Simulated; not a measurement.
# Stack of 2H-MoSSe under 2H-WS2, shifted by two thirds of the diagonal in a perpendicular field, part 2 of 2

What dipole does a perpendicular field induce in the stack of 2H-MoSSe under 2H-WS2, shifted by two thirds of the diagonal, and does the gap follow? A positive field points along +c.

Plane-wave DFT, PBE-D3(BJ), built-in PAW.

So far. Step 2 (Relaxing the slab): The lattice constant a goes from 3.215 to 3.186 Å.

### Step 3. Atoms held, field 0, start network

A sawtooth potential applies the field, turning back in the middle of the vacuum. With the dipole correction the typed value is the field outside the slab. The induced dipole is small, so the SCF threshold is tight.

The cell differs from the one that the last finished run ended in (c 50.769 → 27.280 Å).

File input.yaml:

```yaml
crystal:
  lattice:
    - [3.1860759455, 0.0, 0.0]
    - [-1.5930379728, 2.7592227072, 0.0]
    - [0.0, 0.0, 27.280257797]
  atoms:
    - { symbol: Se, position: [0.3333333333, 0.6666666667, 0.3299089058] }
    - { symbol: Mo, position: [0.0, 0.0, 0.3929461199] }
    - { symbol: S, position: [0.3333333333, 0.6666666667, 0.449430448] }
    - { symbol: S, position: [0.0, 0.0, 0.5553860274] }
    - { symbol: W, position: [0.6666666667, 0.3333333333, 0.6126678785] }
    - { symbol: S, position: [0.0, 0.0, 0.6700910942] }
kpoints:
  mp_grid: { grid: [18, 18, 1] }
  band_path:
    path: [[0, 0, 0], [0.5, 0, 0], [0.33333333, 0.33333333, 0], [0, 0, 0]]
    npoints: 16
hamiltonian:
  xc: pbe
  dispersion: d3bj
scf:
  occupations: { method: fermi_dirac, width: 0.02585 }
  convergence: { dr2_threshold: 1.0e-10 }
efield:
  axis: 3
  dipole_correction: true
  ramp_position: 0.97
  ramp_width: 0.06
  amplitude: 0
output:
  dos: { projected: true, e_range: [-6, 5] }
  write_potential: true
  write_density: true
  volumetric_format: npy
  elf: true
```

Run with:

```console
> dft run input.yaml --threads 2 --pin off --max-ram 3072MiB --backend cpu --events-out ev --progress --plain --runs-dir out
```

Numbers of over 12 decimals in the logs are rounded to 6 here.

Output:

```text
[...]
Crystal: 6 atoms, lattice volume = 239.823 Å³
Basis set: ecut = 420 eV, 4747 PW (Γ)
Bands: 38, of which v1, the nominal top of the filled ones, is band 31 counted from 1 (30 counted from 0)
Symmetry: 6 space group operations
[...]
k-points: 37 of 324 (time reversal used)
[...]
SCF iter   1: F=—  HF=-23523.127515 eV  |F-HF|=—  |Δ(HF+E_count)|=         —  Δρ=4.74e-3  dr2=2.94e-1  ethr=1.77e-3  p=-0.048 e·Å  D=-3.59e-2 V/Å  ΔV_dip=0.98 eV  dr2_dipole=8.81e-3  V_vac-E_F(+/−)=4.78/3.80 eV  ⟨swp⟩=10.4  Hψ=6950  notcnv=0
efield: sawtooth ramp at fractional position 0.9700 (set: `efield.ramp_position`, or a place that a band, a saddle search or an elastic batch's reference lends), width 0.0600; the density the first Hamiltonian is built on has a dipole p = -0.048 e·Å; the dipole correction subtracts the counter field D = -3.59e-2 V/Å, which shifts the + side's vacuum level by +0.98 eV against the − side's; the planar-averaged density in the ramp window peaks in size at 2.0e-5 e/Å³
[...]
SCF iter   2: F=—  HF=-23523.123396 eV  |F-HF|=—  |Δ(HF+E_count)|=   4.12e-3  Δρ=3.50e-3  dr2=1.55e-1  ethr=4.74e-4  p=-0.025 e·Å  D=-1.92e-2 V/Å  ΔV_dip=0.52 eV  dr2_dipole=1.68e-2  V_vac-E_F(+/−)=4.84/4.31 eV  ⟨swp⟩=3.0  Hψ=2228  notcnv=0  defer=56
[...]
SCF iter  14: F=-23523.113352 eV  HF=-23523.113352 eV  |F-HF|=1.64e-10  |Δ(HF+E_count)|=  2.91e-11  Δρ=1.02e-7  dr2=8.16e-11  ethr=1.00e-12  p=-0.040 e·Å  D=-2.99e-2 V/Å  ΔV_dip=0.82 eV  dr2_dipole=1.95e-11  V_vac-E_F(+/−)=4.83/4.01 eV  ⟨swp⟩=10.0  Hψ=3867  notcnv=0
SCF 1 converged in 14 iterations: F = -23523.113352 eV  dr2 = 8.16e-11
[...]
NSCF: frozen V_eff on 49 k-points
efield: sawtooth ramp at fractional position 0.9700 (kept from the solve that this one continues, or follows in the run), width 0.0600; the density the first Hamiltonian is built on has a dipole p = -0.040 e·Å; the dipole correction subtracts the counter field D = -2.99e-2 V/Å, which shifts the + side's vacuum level by +0.82 eV against the − side's; the planar-averaged density in the ramp window peaks in size at 6.7e-6 e/Å³
WARN: The output density's exchange-correlation potential varies sharply where the density is thin. Do not read a vacuum level from v_tot or v_xc, or from such a field of the output density. On a cell that repeats whose density bears no net charge and no dipole along the vacuum's axis use v_es (v_loc + v_h of the components); under efield.dipole_correction with no amplitude use v_es + v_field, which holds any externa [...]
SCF converged after 14 iterations
Free energy (F): -23523.113352 eV
[...]
Internal energy: -23523.113352 eV  (E = F + TS)
E sigma→0 (E₀):  -23523.113352 eV
Fermi energy:    3.214117 eV
Dipole field:    D = -0.029890 V/Å  (p = -0.039615 e·Å, saw-weighted, corrected)
Work function:   Φ+ = 4.8297 eV   Φ− = 4.0143 eV
Levels:          The Fermi level and band energies are counted from a zero that moves with the ramp; work functions are not
[...]
--- Band table (eV; the first three rows and the last of 37) ---
  k-point 0: bands = [... 27 lower, 0.9559, 0.9559, 1.8224, 2.7961, 4.9474, 4.9474, 5.1876, 5.1876, ... 3 higher]
  k-point 1: bands = [... 27 lower, 0.8893, 0.9785, 1.8244, 2.7201, 4.8878, 4.9906, 5.0996, 5.1546, ... 3 higher]
  k-point 2: bands = [... 27 lower, 0.8805, 1.0199, 1.7987, 2.4844, 4.6124, 4.7775, 4.9544, 5.0148, ... 3 higher]
  k-point 36: bands = [... 27 lower, -0.2395, 0.0144, 2.0319, 2.3157, 3.8128, 4.1059, 4.7412, 5.2894, ... 3 higher]
```

The job ended after 34 s (2 threads of Intel Xeon at 2.70GHz, shared host; peak memory 0.74 GiB).

Reading the cycles: dr2 is the Hartree energy of the density residual (eV), the measure of convergence; HF is the Harris–Foulkes estimate of the energy, which meets the free energy F at convergence.

Numbers from this step:

```yaml
dipole_along_the_normal: -0.03961 e·Å
gap_along_the_path: 0.8866 eV
smallest_direct_gap_along_the_path: 1.497 eV
step_between_the_vacuum_levels: 0.8154 eV
ionisation_energy_upper_face: 5.248 eV
electron_affinity_upper_face: 4.361 eV
ionisation_energy_lower_face: 4.432 eV
gap_the_smaller_of_path_and_mesh: 0.8866 eV
```

Running mean over a fixed 2.7 Å (it still follows the layers) of the planar mean; the ramp of the sawtooth is left out. The electron's electrostatic potential energy less the Fermi level by z:

| z (Å) | electron's electrostatic potential energy less the Fermi level (eV) |
| --- | --- |
| 3.5 | 4.01 |
| 4.0 | 4.01 |
| 4.5 | 4.01 |
| 5.0 | 4.01 |
| 5.5 | 4.00 |
| 6.0 | 3.96 |
| 6.5 | 3.78 |
| 7.0 | 2.97 |
| 7.5 | 1.24 |
| 8.0 | -0.698 |
| 8.5 | -2.64 |
| 9.0 | -5.21 |
| 9.5 | -8.89 |
| 10.0 | -10.9 |
| 10.5 | -11.3 |
| 11.0 | -11.7 |
| 11.5 | -11.5 |
| 12.0 | -8.41 |
| 12.5 | -4.46 |
| 13.0 | -2.17 |
| 13.5 | -1.25 |
| 14.0 | -1.33 |
| 14.5 | -2.44 |
| 15.0 | -5.02 |
| 15.5 | -8.89 |
| 16.0 | -11.5 |
| 16.5 | -11.6 |
| 17.0 | -11.6 |
| 17.5 | -11.3 |
| 18.0 | -8.28 |
| 18.5 | -4.41 |
| 19.0 | -1.73 |
| 19.5 | 0.711 |
| 20.0 | 3.10 |
| 20.5 | 4.44 |
| 21.0 | 4.75 |
| 21.5 | 4.81 |
| 22.0 | 4.83 |
| 22.5 | 4.83 |
| 23.0 | 4.83 |
| 23.5 | 4.83 |
| 24.0 | 4.83 |

The density of states has structure finer than the step of the table below, so its rows give means over 0.2 eV, whole bins alone (the curve runs from -6 to 1.77 eV). Peaks (eV: height): -5.28: 9.39, -4.29: 15.8, -2.80: 8.79, -2.55: 8.36, -1.75: 8.87, 1.39: 8.22, 1.64: 9.22.

Density of states against energy, zero at the Fermi level of the run, which the smearing sets inside the gap; means over each step:

| energy (eV) | density of states (states/eV a cell) |
| --- | --- |
| -5.8 | 1.91 |
| -5.6 | 2.35 |
| -5.4 | 4.74 |
| -5.2 | 5.68 |
| -5.0 | 6.76 |
| -4.8 | 3.42 |
| -4.6 | 3.80 |
| -4.4 | 6.51 |
| -4.2 | 8.10 |
| -4.0 | 4.15 |
| -3.8 | 3.39 |
| -3.6 | 3.43 |
| -3.4 | 4.05 |
| -3.2 | 6.35 |
| -3.0 | 5.92 |
| -2.8 | 6.92 |
| -2.6 | 5.27 |
| -2.4 | 5.65 |
| -2.2 | 3.90 |
| -2.0 | 2.00 |
| -1.8 | 6.56 |
| -1.6 | 5.20 |
| -1.4 | 3.63 |
| -1.2 | 1.35 |
| -1.0 | 0.673 |
| -0.8 | 0.293 |
| -0.6 | 0.289 |
| -0.4 | 0.102 |
| -0.2 | 0 |
| 0.0 | 0 |
| 0.2 | 0 |
| 0.4 | 0.188 |
| 0.6 | 2.47 |
| 0.8 | 3.72 |
| 1.0 | 3.16 |
| 1.2 | 5.15 |
| 1.4 | 7.02 |
| 1.6 | 7.76 |

Projected DOS per atom over height of the atomic layer and energy from the Fermi level. Layers: Se Mo S S W S from below.

Values in states/eV, 22 rows by 6 columns, each cell a mean:
```
0.59 2.04 0.84 0.49 2.41 0.71
0.74 2.65 0.64 0.34 1.24 0.35
0.56 2.17 0.29 0.03 0.18 0.02
0.52 1.17 0.23 0.03 0.07 0.02
0.00 0.00 0.00 0.00 0.00 0.00
0.00 0.00 0.00 0.00 0.00 0.00
0.00 0.03 0.03 0.04 0.07 0.01
0.00 0.04 0.05 0.07 0.20 0.03
0.06 0.41 0.11 0.15 0.70 0.13
0.42 1.56 0.62 0.35 1.55 0.43
0.44 1.17 0.59 0.29 1.20 0.29
0.94 1.07 0.45 0.82 0.22 0.88
1.14 1.06 0.74 1.05 0.44 1.11
1.14 0.69 0.93 1.30 0.85 1.34
0.89 0.86 0.99 0.64 0.75 0.65
0.40 0.73 0.57 0.51 0.67 0.50
0.69 1.11 0.99 0.77 0.78 0.76
0.84 0.95 1.05 1.17 1.16 1.25
0.81 0.70 0.76 0.44 0.46 0.51
1.01 1.10 1.29 0.93 0.93 1.01
0.41 0.36 0.30 0.98 0.80 0.88
0.43 0.35 0.38 0.43 0.35 0.50
```
Columns: height of the atomic layer (Å) from 9 to 18.3 (not evenly spaced); rows upwards: energy from the Fermi level (eV) from -5.96 to 1.78.

Electronic bands along the path, in eV, zero at the Fermi level of the run, which the smearing sets inside the gap:

| point | band 28 | band 29 | band 30 | band 31 | band 32 | band 33 | band 34 | band 35 |
| --- | --- | --- | --- | --- | --- | --- | --- | --- |
| Γ | -2.26 | -2.26 | -1.39 | -0.42 | 1.73 | 1.73 | 1.97 | 1.97 |
| halfway | -2.48 | -2.44 | -1.93 | -1.71 | 0.70 | 1.23 | 1.44 | 1.65 |
| M | -2.21 | -1.91 | -1.79 | -1.78 | 1.11 | 1.44 | 1.93 | 2.39 |
| halfway | -3.21 | -2.98 | -1.43 | -1.31 | 0.97 | 1.60 | 1.74 | 2.10 |
| K | -3.45 | -3.20 | -1.18 | -0.90 | 0.60 | 0.89 | 1.53 | 2.08 |
| halfway | -2.41 | -2.23 | -1.80 | -1.76 | 0.47 | 1.14 | 1.23 | 1.55 |
| Γ | -2.26 | -2.26 | -1.39 | -0.42 | 1.73 | 1.73 | 1.97 | 1.97 |

Electrostatic potential energy in the ca plane at fractional y = 1.000, with atoms of Mo and S within 0.2 Å of it. With pseudopotentials it is smooth inside the atoms' cores, unlike the true potential.

Ten even steps from '0' (-44 eV) to '9' (8 eV), each cell a mean:
```
99999999999999999999984000058999998322168886
99999999999999999999887311478999999743588888
99999999999999999988788877888889999988887678
99999999999999999986678988987789999999876567
99999999999999999987678888888789999999876567
99999999999999999998888644688899999876787778
99999999999999999999986100168999998521378887
99999999999999999999984000058999997223158985
```
Columns run along c (16.0 Å, from fractional 0.07 to 0.65 of the cell; values clipped at the 3rd and 97th percentile), rows up along a (3.2 Å). Atoms in or near the plane, at fractional coordinates: Mo at (0.39, 0.00), S at (0.56, 0.00).

Valence density in the ca plane at fractional y = 1.000, with atoms of Mo and S within 0.2 Å of it. It is the smooth field of the valence electrons, not physical close to the nuclei.

Ten steps, logarithmic in the rise over the least value, from '0' (0.0 e/Å³) to '9' (6.5 e/Å³), each cell a mean:
```
00000000000001123479997432111356556433455565
00000000000011233457875433211245565433455554
00000000000012344444444444321123444444444432
00000000000013444433334444321112233455433221
00000000000013444433334444321112333455433321
00000000000012334445654443211134554444445543
00000000000001223468986432111346665433456665
00000000000001123479997432111356456533465366
```
Columns run along c (16.0 Å, from fractional 0.13 to 0.71 of the cell), rows up along a (3.2 Å). Atoms in or near the plane, at fractional coordinates: Mo at (0.39, 0.00), S at (0.56, 0.00), S at (0.67, 0.00).

ELF in the ca plane at fractional y = 1.000, with atoms of Mo and S within 0.2 Å of it. It is the smooth field of the valence electrons, not physical close to the nuclei.

Ten even steps from '0' (0.00) to '9' (0.95), each cell a mean:
```
00122267674221003996257523763499974100000000
13454335642344201698887422688899752000000000
56777532224677520256664222356664210000000000
67777643236788740001221232112110000000000000
67777642235787730023432232134331000000000000
34566423423565310478886212478887531000000000
01233247763232102898677423786799863100000000
00012276475211004995036523650299975200000000
```
Columns run along c (16.0 Å, from fractional 0.29 to 0.88 of the cell), rows up along a (3.2 Å). Atoms in or near the plane, at fractional coordinates: Mo at (0.39, 0.00), S at (0.56, 0.00), S at (0.67, 0.00).

The gap is 0.89 eV, with the valence edge 5.25 eV and the conduction edge 4.36 eV under the upper vacuum level. Spin-orbit coupling, left out in this run, matters for the bands of elements this heavy.

### Step 4. Single point, field 0.1 V/Å

Changes to input.yaml since step 3:

```diff
@@ -26,7 +26,6 @@
   dipole_correction: true
-  ramp_position: 0.97
-  ramp_width: 0.06
-  amplitude: 0
+  ramp_position: 0.9542
+  ramp_width: 0.0861
+  amplitude: 0.1
 output:
-  dos: { projected: true, e_range: [-6, 5] }
   write_potential: true
@@ -34,2 +33 @@
   volumetric_format: npy
-  elf: true
```

Output:

```text
[...]
Crystal: 6 atoms, lattice volume = 239.823 Å³
Basis set: ecut = 420 eV, 4747 PW (Γ)
Bands: 38, of which v1, the nominal top of the filled ones, is band 31 counted from 1 (30 counted from 0)
Symmetry: 6 space group operations
[...]
k-points: 37 of 324 (time reversal used)
[...]
k-point 0: bands = [... 27 lower, 0.9146, 0.9146, 1.8253, 2.8131, 4.9150, 4.9150, 5.2143, 5.2143, ... 3 higher]
  k-point 1: bands = [... 27 lower, 0.8538, 0.9394, 1.8283, 2.7374, 4.8518, 4.9595, 5.0628, 5.1913, ... 3 higher]
  k-point 2: bands = [... 27 lower, 0.8742, 1.0126, 1.8020, 2.5034, 4.5650, 4.7525, 4.9231, 5.0615, ... 3 higher]
  k-point 36: bands = [... 27 lower, -0.2793, 0.0538, 1.9904, 2.3602, 3.7718, 4.1506, 4.7006, 5.2712, ... 3 higher]
[key lines of the parts left out:]
SCF converged after 15 iterations
Free energy (F): -23523.111952 eV
Fermi energy:    3.202440 eV
Dipole field:    D = 0.008774 V/Å  (p = 0.011629 e·Å, saw-weighted, corrected)
```

It took 38 s on 2 threads; peak memory 0.72 GiB; 75 s of CPU time.

The dipole is 0.0116 e·Å, 0.0512 e·Å from its value without field, and the gap 0.829 eV.

### Step 5. Single point, field -0.1 V/Å

Changes to input.yaml since step 4:

```diff
@@ -28,3 +28,3 @@
   ramp_width: 0.0861
-  amplitude: 0.1
+  amplitude: -0.1
 output:
```

Output:

```text
[...]
Crystal: 6 atoms, lattice volume = 239.823 Å³
Basis set: ecut = 420 eV, 4747 PW (Γ)
Bands: 38, of which v1, the nominal top of the filled ones, is band 31 counted from 1 (30 counted from 0)
Symmetry: 6 space group operations
[...]
k-points: 37 of 324 (time reversal used)
[...]
k-point 0: bands = [... 27 lower, 1.0012, 1.0012, 1.8222, 2.7854, 4.9800, 4.9800, 5.1577, 5.1577, ... 3 higher]
  k-point 1: bands = [... 27 lower, 0.9347, 1.0240, 1.8232, 2.7094, 4.9259, 5.0226, 5.0947, 5.1626, ... 3 higher]
  k-point 2: bands = [... 27 lower, 0.8704, 1.0501, 1.7977, 2.4725, 4.6623, 4.8003, 4.9754, 4.9841, ... 3 higher]
  k-point 36: bands = [... 27 lower, -0.1956, -0.0200, 2.0772, 2.2749, 3.8576, 4.0649, 4.7857, 5.3058, ... 3 higher]
[key lines of the parts left out:]
SCF converged after 16 iterations
Free energy (F): -23523.119876 eV
Fermi energy:    3.230228 eV
Dipole field:    D = -0.068546 V/Å  (p = -0.090848 e·Å, saw-weighted, corrected)
```

Elapsed: 41 s, on 2 threads; peak memory 0.72 GiB.

The dipole is -0.0908 e·Å, -0.0512 e·Å from its value without field, and the gap 0.940 eV.

### Step 6. Response, atoms held

This step: plane-wave DFT, PBE-D3(BJ), built-in PAW; response to a field along the normal, atoms held.

The dipoles give the slope, and the difference of two potentials shows where the field is screened.

Numbers from this step:

| Item | Value |
| --- | --- |
| equivalent conductor thickness p/(ε₀AE) | 10.55 Å |
| distance between the outer atoms | 9.280 Å |

Table of dipole of the cell by applied field:

| applied field (V/Å) | dipole of the cell (e·Å) |
| --- | --- |
| -0.1000 | -0.0908 |
| 0.0000 | -0.0396 |
| 0.1000 | 0.0116 |

Local field over the applied field, running mean. From the potentials at -0.1 and 0.1 V/Å; running mean over 2.8 Å. Table of local field over applied field by z:

| z (Å) | local field over applied field |
| --- | --- |
| 5 | 0.994 |
| 6 | 0.952 |
| 7 | 0.762 |
| 8 | 0.445 |
| 9 | 0.156 |
| 10 | 0.0438 |
| 11 | 0.0397 |
| 12 | 0.107 |
| 13 | 0.227 |
| 14 | 0.252 |
| 15 | 0.164 |
| 16 | 0.0647 |
| 17 | 0.0482 |
| 18 | 0.140 |
| 19 | 0.404 |
| 20 | 0.724 |
| 21 | 0.940 |
| 22 | 0.992 |
| 23 | 0.999 |

Electrons, planar mean, per unit field. The induced electron density by z:

| z (Å) | induced electron density (e/Å³ per V/Å) |
| --- | --- |
| 4.5 | 7.1e-6 |
| 5.0 | 2.2e-5 |
| 5.5 | 6.7e-5 |
| 6.0 | 1.9e-4 |
| 6.5 | 5.2e-4 |
| 7.0 | 0.00129 |
| 7.5 | 0.00272 |
| 8.0 | 0.00353 |
| 8.5 | 0.00150 |
| 9.0 | 8.2e-4 |
| 9.5 | 4.7e-4 |
| 10.0 | -7.1e-4 |
| 10.5 | 1.7e-5 |
| 11.0 | 2.4e-4 |
| 11.5 | 1.3e-4 |
| 12.0 | -6.5e-4 |
| 12.5 | -8.0e-4 |
| 13.0 | -0.00205 |
| 13.5 | -9.8e-4 |
| 14.0 | 0.00132 |
| 14.5 | 0.00186 |
| 15.0 | 7.8e-4 |
| 15.5 | 6.8e-4 |
| 16.0 | -3.7e-4 |
| 16.5 | -2.7e-4 |
| 17.0 | 2.3e-4 |
| 17.5 | 4.2e-4 |
| 18.0 | -9.5e-4 |
| 18.5 | -9.9e-4 |
| 19.0 | -0.00313 |
| 19.5 | -0.00321 |
| 20.0 | -0.00163 |
| 20.5 | -6.5e-4 |
| 21.0 | -2.4e-4 |
| 21.5 | -8.1e-5 |
| 22.0 | -2.6e-5 |
| 22.5 | -8.4e-6 |
| 23.0 | -2.6e-6 |

The smaller of the gaps on the path and on the k-mesh, counted as 0 under 0.03 eV. The gap by applied field:

| applied field (V/Å) | gap (eV) |
| --- | --- |
| -0.1000 | 0.941 |
| 0.0000 | 0.887 |
| 0.1000 | 0.829 |

By hand: between -0.1 and 0.1 V/Å the dipole changes by 0.1025 e·Å, a slope of 0.5124 e·Å²/V. A perfect conductor of thickness t has p = ε₀AEt, so t = 180.95 × 0.5124 / 8.791 = 10.55 Å (e/ε₀ = 180.95 V·Å, A in Å²).

The induced dipole is that of a conductor 10.55 Å thick.

### Step 7. Results

| Property | Result |
| --- | --- |
| gap without field | 0.887 eV |
| ionisation energy, upper face | 5.25 eV |
| electron affinity, upper face | 4.36 eV |
| step between the vacuum levels | 0.815 eV |
| equivalent conductor thickness, atoms held | 10.5 Å |

The induced dipole equals that of a perfect conductor 10.55 Å thick, while the outer atoms lie 9.28 Å apart; an out-of-plane ε follows only once a thickness t is chosen, by 1 − 1/ε = 10.55 Å / t. The two faces differ: the vacuum level above lies 0.82 eV higher than the one below. The gap goes from 0.89 eV to 0.94 eV at -0.1 V/Å. With the field reversed the gap is 0.83 eV at 0.1 V/Å. Semilocal functionals give gaps that are too small, and excitons are not included. Spin-orbit coupling is left out, which matters for the bands of elements this heavy.

[Logs are printed without paths, hosts, clocks, repeated set-up lines and the standing remarks that a program may print on its own settings, such as how far it seeks lower states.]

[Hosts, paths, dates, database ids (printed as entryN), source tags and the programs' standing remarks are cut or masked in the printed files.]

[Maps of the electrostatic potential energy from the program leave out the sawtooth potential of an applied field or a dipole correction, so their vacuum need not be flat; planar profiles and work functions include it.]

[The density of states shown here was stored with 400 of the rows of the run's finer table, so its peaks can read low, often by over a quarter, or be missed, and its means over a window can be off by a tenth or more.]
